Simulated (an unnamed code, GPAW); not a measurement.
# C/Ni(100): simulated STM images

What would a tunnelling microscope show on C/Ni(100)?

Program: GPAW 26.7.0 and the unnamed code. Level of theory: unnamed-code plane waves; slab in vacuum with a dipole correction, relaxation, in the first sound run; inputs show where later runs differ. Results are calculated unless marked as measured.

Most raw output is cut from this account.

**1. The starting structure**

The cell holds 5 atoms: 4 Ni and 1 C. Cell: a = 2.489 Å, b = 2.489 Å, c = 22.230 Å, α = 90.0°, β = 90.0°, γ = 90.0°. Vacuum lies along c.

**2. Relaxing the atoms**

The atoms are relaxed first, since the surface dipole, and with it the work function, follows the positions of the outer layers. The lowest 2 atoms are held at bulk positions and keep their forces.

The input, input.yaml:

```yaml
crystal:
  lattice:
    - [2.4890158698, 0.0, 0.0]
    - [0.0, 2.4890158698, 0.0]
    - [0.0, 0.0, 22.229947367]
  atoms:
    - { symbol: Ni, position: [0.5, 0.5, 0.3598748961], spin: 0.7 }
    - { symbol: Ni, position: [0.0, 0.0, 0.4390473733], spin: 0.7 }
    - { symbol: Ni, position: [0.5, 0.5, 0.5182198504], spin: 0.7 }
    - { symbol: Ni, position: [0.0, 0.0, 0.5973923276], spin: 0.7 }
    - { symbol: C, position: [0.5, 0.5, 0.6401251039] }
magnetization:
  spin_polarized: true
kpoints:
  mp_grid: { grid: [13, 13, 1] }
hamiltonian:
  xc: pbe
scf:
  occupations: { method: fermi_dirac, width: 0.1 }
efield:
  axis: 3
  dipole_correction: true
  ramp_width: 0.05
relax:
  f_tol: 0.02
  max_steps: 60
  constraints: [{ sites: [0, 1] }]
output:
  write_potential: true
  write_density: true
  volumetric_format: npy
```

Launch:

```bash
dft run input.yaml --threads 4 --pin off --max-ram 8192MiB --backend cpu --events-out ev --progress --plain --runs-dir out
```

Run time: 1.7 min. Hardware: 4 threads of Arm Neoverse V1, shared host; peak memory 0.62 GiB.

Step by step:

```
step  energy less that of the first step (eV)  largest force component (eV/Å)
   1                                   0.0000                          1.9089
   2                                  -0.0854                          1.5333
   3                                  -0.3298                          0.4846
   4                                  -0.3588                          0.2622
   5                                  -0.3717                          0.0421
   6                                  -0.3724                          0.0238
   7                                  -0.3725                          0.0027
```

Forces are held to the 8 operations that the run works with; a distortion that breaks them can't arise in this run.

The atoms that moved most (Å):

```
atom     dx     dy      dz  length
  C5  0.000  0.000  -0.423   0.423
 Ni4  0.000  0.000   0.104   0.104
 Ni3  0.000  0.000   0.011   0.011
```

Final coordinates:

```cif
data_structure
_symmetry_space_group_name_H-M 'P 1'
_symmetry_Int_Tables_number 1
_cell_length_a 2.4890
_cell_length_b 2.4890
_cell_length_c 22.2299
_cell_angle_alpha 90.000
_cell_angle_beta 90.000
_cell_angle_gamma 90.000
_cell_volume 137.72
loop_
_atom_site_label
_atom_site_type_symbol
_atom_site_fract_x
_atom_site_fract_y
_atom_site_fract_z
_atom_site_occupancy
Ni1 Ni 0.50000 0.50000 0.35987 1
Ni2 Ni 0.00000 0.00000 0.43905 1
Ni3 Ni 0.50000 0.50000 0.51874 1
Ni4 Ni 0.00000 0.00000 0.60209 1
C5 C 0.50000 0.50000 0.62111 1
```

This step gave:

- free energy: -23606.1905 eV
- smearing term TS: 0.2202 eV
- magnetization: 1.818 μB
- absolute magnetization: 2.084 μB
- site moments: 0.7867, 0.6556, 0.4567, 0.02844, -0.006144 μB
- symmetry operations: 8
- upper work function: 5.085 eV
- lower work function: 4.956 eV
- dipole along the normal: -0.004418 e·Å
- dipole field: -0.005804 V/Å
- vacuum level above: 8.231 eV
- vacuum level below: 8.102 eV

Table of electrostatic potential energy of an electron (with the applied field's), less the Fermi level, planar mean by z:

```
z (Å)  electrostatic potential energy of an electron (with the applied field's), less the Fermi level, planar mean (eV)
  0.0                                                                                                              5.02
  0.5                                                                                                              4.96
  1.0                                                                                                              4.96
  1.5                                                                                                              4.96
  2.0                                                                                                              4.96
  2.5                                                                                                              4.96
  3.0                                                                                                              4.95
  3.5                                                                                                              4.95
  4.0                                                                                                              4.95
  4.5                                                                                                              4.95
  5.0                                                                                                              4.94
  5.5                                                                                                              4.89
  6.0                                                                                                              4.71
  6.5                                                                                                              4.09
  7.0                                                                                                              1.78
  7.5                                                                                                             -8.52
  8.0                                                                                                             -17.3
  8.5                                                                                                             -8.95
  9.0                                                                                                             -3.48
  9.5                                                                                                             -14.8
 10.0                                                                                                             -15.1
 10.5                                                                                                             -3.64
 11.0                                                                                                             -8.18
 11.5                                                                                                             -17.1
 12.0                                                                                                             -10.1
 12.5                                                                                                             -2.62
 13.0                                                                                                             -14.6
 13.5                                                                                                             -27.5
 14.0                                                                                                             -17.4
 14.5                                                                                                           -0.0397
 15.0                                                                                                              4.07
 15.5                                                                                                              4.88
 16.0                                                                                                              5.04
 16.5                                                                                                              5.08
 17.0                                                                                                              5.08
 17.5                                                                                                              5.09
 18.0                                                                                                              5.09
 18.5                                                                                                              5.09
 19.0                                                                                                              5.09
 19.5                                                                                                              5.09
 20.0                                                                                                              5.09
 20.5                                                                                                              5.09
 21.0                                                                                                              5.09
 21.5                                                                                                              5.09
 22.0                                                                                                              5.05
```

Table of valence density, planar mean by z:

```
z (Å)  density (e/Å³)  rho spin (e/Å³)
  4.0          9.1e-5          -1.1e-5
  4.5          1.8e-4          -2.1e-5
  5.0          6.6e-4          -6.2e-5
  5.5         0.00248          -1.8e-4
  6.0         0.00884          -4.6e-4
  6.5          0.0313          -9.0e-4
  7.0           0.119           9.9e-4
  7.5           0.880           0.0356
  8.0            3.95            0.186
  8.5           0.949           0.0308
  9.0           0.412         -0.00244
  9.5            2.42           0.0956
 10.0            2.60            0.104
 10.5           0.421          0.00172
 11.0           0.822           0.0118
 11.5            3.80            0.109
 12.0            1.02           0.0215
 12.5           0.347         -0.00119
 13.0            1.65          0.00200
 13.5            3.95          0.00795
 14.0            1.01          -6.7e-4
 14.5           0.273         -0.00246
 15.0          0.0588          -6.6e-4
 15.5          0.0117          -1.3e-4
 16.0         0.00226          -2.0e-5
 16.5          4.9e-4          -5.1e-6
 17.0          1.1e-4          -1.9e-6
```

Site moment by atom:

```
atom  site moment (μB)
 Ni1             0.787
 Ni2             0.656
 Ni3             0.457
 Ni4             0.028
  C5            -0.006
```

The relaxation lowered the energy of the cell by 0.373 eV.

(Continued in part 2 of 3.)

[Logs are printed without paths, hosts, clocks, repeated set-up lines and the standing remarks that a program may print on its own settings, such as how far it seeks lower states.]

[Hosts, paths, dates, database ids (printed as entryN), source tags and the programs' standing remarks are cut or masked in the printed files.]
